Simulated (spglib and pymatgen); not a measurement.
Space group I4/m (No. 87); a = b = 14.0502 Å, c = 5.8157 Å, α = β = γ = 90.00°

| atom | site | symmetry | x | y | z |
|---|---|---|---|---|---|
| Ba | 8h | m.. | 0.4666 | 0.1384 | 0.0000 |
| Ba | 2a | 4/m.. | 0.0000 | 0.0000 | 0.0000 |
| Gd | 8h | m.. | 0.1427 | 0.0890 | 0.5000 |
| Gd | 8h | m.. | 0.1672 | 0.2474 | 0.0000 |
| Zn | 8h | m.. | 0.2524 | 0.0410 | 0.0000 |
| O | 16i | 1 | 0.2589 | 0.1475 | 0.2460 |
| O | 16i | 1 | 0.0469 | 0.1785 | 0.2484 |
| O | 8h | m.. | 0.0346 | 0.3735 | 0.0000 |
| O | 2b | 4/m.. | 0.0000 | 0.0000 | 0.5000 |

Primitive lattice vectors (Å):
```
-7.0251   7.0251   2.9078
 7.0251  -7.0251   2.9078
 7.0251   7.0251  -2.9078
```

Question: Give the reciprocal lattice vectors (with 2π) and the volume of the Brillouin zone.

Answer: rows in 1/Å:
```
0.0000  0.4472  1.0804
0.4472  0.0000  1.0804
0.4472  0.4472  0.0000
```

Zone volume 0.4321 Å⁻³.

Question: Reduce the Γ-centred 4×4×4 Monkhorst–Pack mesh by symmetry and time reversal: how many points are left?

Answer: 14 of 64.

The structure is the DFT-relaxed one (GGA, GGA+U or r2SCAN) of Materials Project entry mp-16538. By spglib and pymatgen, symprec 0.01 Å.
